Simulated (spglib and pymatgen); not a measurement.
NaCaAlPHO$_{5}$F$_{2}$: one structure

The cell below is in an arbitrary setting: basis, origin, orientation and order of atoms are not standard.

```yaml
crystal:
  lattice:
    - [0.72061, -3.02221, 6.72605]
    - [5.53637, -0.11071, -8.80412]
    - [2.27016, 5.05249, -0.78183]
  atoms:
    - { symbol: Al, position: [0.17893, 0.21884, 0.98788] }
    - { symbol: Al, position: [0.67893, 0.71884, 0.98788] }
    - { symbol: Ca, position: [0.67893, 0.21884, 0.98788] }
    - { symbol: Ca, position: [0.17893, 0.71884, 0.98788] }
    - { symbol: F, position: [0.83003, 0.71934, 0.79468] }
    - { symbol: F, position: [0.32903, 0.21834, 0.79468] }
    - { symbol: F, position: [0.02883, 0.21934, 0.18108] }
    - { symbol: F, position: [0.52783, 0.71834, 0.18108] }
    - { symbol: H, position: [0.69943, 0.96884, 0.77918] }
    - { symbol: H, position: [0.65843, 0.46884, 0.19658] }
    - { symbol: Na, position: [0.47073, 0.46884, 0.50078] }
    - { symbol: Na, position: [0.88713, 0.96884, 0.47498] }
    - { symbol: O, position: [0.98473, 0.79544, 0.30008] }
    - { symbol: O, position: [0.33153, 0.14224, 0.30008] }
    - { symbol: O, position: [0.94393, 0.46884, 0.27428] }
    - { symbol: O, position: [0.41393, 0.96884, 0.70148] }
    - { symbol: O, position: [0.44183, 0.96884, 0.26148] }
    - { symbol: O, position: [0.50923, 0.46884, 0.09638] }
    - { symbol: O, position: [0.91603, 0.46884, 0.71428] }
    - { symbol: O, position: [0.37313, 0.64224, 0.67568] }
    - { symbol: O, position: [0.02633, 0.29544, 0.67568] }
    - { symbol: O, position: [0.84863, 0.96884, 0.87938] }
    - { symbol: P, position: [0.29453, 0.96884, 0.38948] }
    - { symbol: P, position: [0.06333, 0.46884, 0.58628] }
```

Q: Reduce this cell to its standard setting and name the space group.

A: Monoclinic, point group 2/m, Pearson symbol mP24; the primitive cell holds 24 atoms. Sites, in one of the equivalent choices of origin:

Space group P2₁/m (No. 11); a = 5.5940 Å, b = 7.2995 Å, c = 6.9570 Å, α = 90.00°, β = 108.58°, γ = 90.00°

| atom | site | symmetry | x | y | z |
|---|---|---|---|---|---|
| Na | 2e | m | 0.0289 | 0.7500 | 0.5418 |
| Ca | 2a | -1 | 0.0000 | 0.0000 | 0.0000 |
| Al | 2d | -1 | 0.5000 | 0.5000 | 0.5000 |
| H | 2e | m | 0.4792 | 0.2500 | 0.2705 |
| P | 2e | m | 0.5360 | 0.7500 | 0.1344 |
| O | 4f | 1 | 0.4170 | 0.0766 | 0.7292 |
| O | 2e | m | 0.7393 | 0.2500 | 0.0129 |
| O | 2e | m | 0.7286 | 0.7500 | 0.0150 |
| O | 2e | m | 0.5282 | 0.2500 | 0.4197 |
| F | 4f | 1 | 0.1562 | 0.5005 | 0.3494 |

Coordinates from mp-1210199 of the Materials Project (computed, not measured). Analysis: spglib and pymatgen, 0.01 Å.
